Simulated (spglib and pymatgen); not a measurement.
Simulated powder pattern, Cu Kα1, λ = 1.54056 Å (kinematic, ideal powder, no thermal factors, no anomalous dispersion; the 14 strongest lines at most, above 1 %, up to 2θ = 90°):

```tsv
2θ (°)	I/Imax (%)
23.80	32
33.91	27
41.85	100
48.71	48
54.92	15
60.68	11
71.36	29
76.43	7.6
81.40	5.3
86.30	36
```

**Question.** To which candidate does the pattern belong?
A. Au2S, Pn-3m, origin choice 1 (No. 224), a = b = c = 5.2740 Å, α = β = γ = 90.00°
B. CuI, P4/nmm, origin choice 1 (No. 129), a = b = 4.0902 Å, c = 6.5515 Å, α = β = γ = 90.00°
C. Cu3Au, Pm-3m (No. 221), a = b = c = 3.7354 Å, α = β = γ = 90.00°
D. CsAu, Pm-3m (No. 221), a = b = c = 4.2828 Å, α = β = γ = 90.00°

**Answer.** C, Cu3Au, Pm-3m (No. 221), a = b = c = 3.7354 Å, α = β = γ = 90.00°

Other candidates: Au2S, DFT-relaxed, Materials Project mp-947; CuI, DFT-relaxed, Materials Project mp-22863; CsAu, DFT-relaxed, Materials Project mp-2667.

The structure is the DFT-relaxed one (GGA, GGA+U or r2SCAN) of Materials Project entry mp-2258. Worked out with spglib and pymatgen to 0.01 Å.
